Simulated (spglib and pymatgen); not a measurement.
## Ce2Ga10Pd: one structure

```cif
data_Ce4Ga20Pd2
_chemical_formula_sum 'Ce4 Ga20 Pd2'
_space_group_name_H-M_alt 'I4/mmm'
_space_group_IT_number 139
_space_group_name_Hall '-I 4 2'
_cell_length_a 4.41982
_cell_length_b 4.41982
_cell_length_c 26.17558
_cell_angle_alpha 90.000
_cell_angle_beta 90.000
_cell_angle_gamma 90.000
loop_
_atom_site_label
_atom_site_type_symbol
_atom_site_symmetry_multiplicity
_atom_site_Wyckoff_symbol
_atom_site_fract_x
_atom_site_fract_y
_atom_site_fract_z
_atom_site_occupancy
Ce1 Ce 4 e 0.00000 0.00000 0.35576 1
Ga1 Ga 4 e 0.00000 0.00000 0.19762 1
Ga2 Ga 4 e 0.00000 0.00000 0.10545 1
Ga3 Ga 4 d 0.00000 0.50000 0.25000 1
Ga4 Ga 8 g 0.00000 0.50000 0.05204 1
Pd1 Pd 2 b 0.00000 0.00000 0.50000 1
```

Which lines does a powder of this crystal give with neutron radiation (λ = 1.5401 Å)?

Simulated powder pattern, neutron, λ = 1.5401 Å (kinematic, ideal powder, no thermal factors, coherent scattering alone; the 30 strongest lines at most, above 1 %, up to 2θ = 90°):

```json
[
 {"2θ (°)": "20.33", "I/Imax (%)": "7.2", "hkl": "(006)"},
 {"2θ (°)": "22.53", "I/Imax (%)": "18", "hkl": "(103)"},
 {"2θ (°)": "29.35", "I/Imax (%)": "7.8", "hkl": "(112)"},
 {"2θ (°)": "31.30", "I/Imax (%)": "31", "hkl": "(107)"},
 {"2θ (°)": "31.69", "I/Imax (%)": "47", "hkl": "(114)"},
 {"2θ (°)": "35.29", "I/Imax (%)": "38", "hkl": "(116)"},
 {"2θ (°)": "39.84", "I/Imax (%)": "8.0", "hkl": "(118)"},
 {"2θ (°)": "40.79", "I/Imax (%)": "100", "hkl": "(200)"},
 {"2θ (°)": "43.13", "I/Imax (%)": "6.6", "hkl": "(1 0 11)"},
 {"2θ (°)": "45.13", "I/Imax (%)": "100", "hkl": "(1 1 10)"},
 {"2θ (°)": "47.09", "I/Imax (%)": "9.1", "hkl": "(213)"},
 {"2θ (°)": "49.70", "I/Imax (%)": "23", "hkl": "(1 0 13)"},
 {"2θ (°)": "52.29", "I/Imax (%)": "25", "hkl": "(217)"},
 {"2θ (°)": "59.05", "I/Imax (%)": "54", "hkl": "(220)"},
 {"2θ (°)": "60.86", "I/Imax (%)": "7.5", "hkl": "(2 1 11)"},
 {"2θ (°)": "64.19", "I/Imax (%)": "7.3", "hkl": "(1 1 16)"},
 {"2θ (°)": "66.18", "I/Imax (%)": "30", "hkl": "(2 1 13)"},
 {"2θ (°)": "68.36", "I/Imax (%)": "8.4", "hkl": "(307)"},
 {"2θ (°)": "68.58", "I/Imax (%)": "26", "hkl": "(314)"},
 {"2θ (°)": "70.70", "I/Imax (%)": "24", "hkl": "(316)"},
 {"2θ (°)": "71.70", "I/Imax (%)": "12", "hkl": "(2 0 16)"},
 {"2θ (°)": "72.08", "I/Imax (%)": "17", "hkl": "(0 0 20)"},
 {"2θ (°)": "77.30", "I/Imax (%)": "89", "hkl": "(3 1 10)"},
 {"2θ (°)": "80.73", "I/Imax (%)": "12", "hkl": "(3 0 13)"},
 {"2θ (°)": "82.76", "I/Imax (%)": "13", "hkl": "(327)"},
 {"2θ (°)": "85.92", "I/Imax (%)": "9.6", "hkl": "(2 2 16)"},
 {"2θ (°)": "86.28", "I/Imax (%)": "56", "hkl": "(2 0 20)"},
 {"2θ (°)": "86.92", "I/Imax (%)": "7.5", "hkl": "(3 1 14)"},
 {"2θ (°)": "88.36", "I/Imax (%)": "33", "hkl": "(400)"},
 {"2θ (°)": "88.65", "I/Imax (%)": "6.9", "hkl": "(1 0 23)"}
]
```

Structure: Materials Project mp-12746, relaxed with DFT. Analysis: spglib and pymatgen, 0.01 Å.
